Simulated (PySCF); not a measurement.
Gas-phase reaction: 2 GeH₃ + 3 CHF → GeHF₃ + GeH₂ + C₃H₆ (propylene)

Method: PySCF energies (xtb for GFN2) plus ideal-gas RRHO corrections (1 bar). † marks an energy on the PBE0/def2-TZVP geometry and frequencies; other levels use their own. CCSD(T) freezes the core. 6-31G* has spherical d functions here. Open shells (unrestricted): GeH₃ (multiplicity 2); the rest are closed-shell singlets. GFN2 has no spin-polarisation term. B3LYP is the form with VWN-RPA correlation. Ge: all electrons, no relativistic terms. GeH₃, CHF, GeHF₃, GeH₂: computed as isolated molecules; such fragments, hydroxides, amides, oligomers or adducts are transient or little studied in the gas. CCSD(T) isn't extrapolated to the basis-set limit; its ΔH°(298 K) is -1453.3 kJ in def2-SVP and -1477.1 kJ in def2-TZVPP. The harmonic model lacks anharmonicity and excited electronic states, which grow with temperature; levels with a mode under 35 cm⁻¹ are left out. Internal rotation in C₃H₆ (propylene) is treated as a harmonic vibration of one conformer, which makes the entropy rough.

```json
[
 {"level": "B3LYP/6-31G*", "ΔE electronic, kJ": "-1531", "ΔH°(298 K), kJ": "-1467", "ΔS°(298 K), J/K": "-350", "ΔG°(2000 K), kJ": "-774"},
 {"level": "CCSD(T)/def2-SVP†", "ΔE electronic, kJ": "-1515", "ΔH°(298 K), kJ": "-1453", "ΔS°(298 K), J/K": "-349", "ΔG°(2000 K), kJ": "-763"},
 {"level": "CCSD(T)/def2-TZVPP†", "ΔE electronic, kJ": "-1539", "ΔH°(298 K), kJ": "-1477", "ΔS°(298 K), J/K": "-349", "ΔG°(2000 K), kJ": "-787"},
 {"level": "GFN2-xTB", "ΔE electronic, kJ": "-1738", "ΔH°(298 K), kJ": "-1674", "ΔS°(298 K), J/K": "-333", "ΔG°(2000 K), kJ": "-1021"},
 {"level": "M06-2X/def2-TZVP†", "ΔE electronic, kJ": "-1586", "ΔH°(298 K), kJ": "-1525", "ΔS°(298 K), J/K": "-349", "ΔG°(2000 K), kJ": "-834"},
 {"level": "PBE0/def2-SVP†", "ΔE electronic, kJ": "-1559", "ΔH°(298 K), kJ": "-1497", "ΔS°(298 K), J/K": "-349", "ΔG°(2000 K), kJ": "-807"},
 {"level": "PBE0/def2-TZVP", "ΔE electronic, kJ": "-1568", "ΔH°(298 K), kJ": "-1506", "ΔS°(298 K), J/K": "-349", "ΔG°(2000 K), kJ": "-816"},
 {"level": "LDA/def2-TZVP†", "ΔE electronic, kJ": "-1671", "ΔH°(298 K), kJ": "-1610", "ΔS°(298 K), J/K": "-349", "ΔG°(2000 K), kJ": "-919"},
 {"level": "ωB97M-V/def2-TZVP†", "ΔE electronic, kJ": "-1538", "ΔH°(298 K), kJ": "-1477", "ΔS°(298 K), J/K": "-349", "ΔG°(2000 K), kJ": "-786"}
]
```
ΔH° is lowest at GFN2-xTB and highest at CCSD(T)/def2-SVP†. No reference value is set beside these.
